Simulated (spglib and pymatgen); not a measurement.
# Ga$_{2}$Ag$_{2}$TeSe$_{3}$: a form to analyse

```
CELL_PARAMETERS angstrom
      6.48217    -3.06061     0.00000
      6.48217     3.06061     0.00000
     -2.85499     0.00000     5.47705
ATOMIC_POSITIONS crystal
  Ga 0.25432 0.48678 0.61023
  Ga 0.51322 0.74568 0.38977
  Ag 0.73812 0.00562 0.12925
  Ag 0.99438 0.26188 0.87075
  Te 0.14689 0.85311 0.00000
  Se 0.59989 0.40011 0.50000
  Se 0.87659 0.62341 0.28004
  Se 0.37659 0.12341 0.71996
```

Q: Give the reciprocal lattice vectors (with 2π) and the volume of the Brillouin zone.

A: rows in 1/Å:
```
 0.4847  -1.0265   0.2526
 0.4847   1.0265   0.2526
 0.0000   0.0000   1.1472
```

Zone volume 1.141 Å⁻³.

Q: How many irreducible k-points remain of a Γ-centred 6×6×6 mesh, with time reversal?

A: 68 of 216.

Coordinates from mp-1224849 of the Materials Project (computed, not measured). By spglib and pymatgen, symprec 0.01 Å.
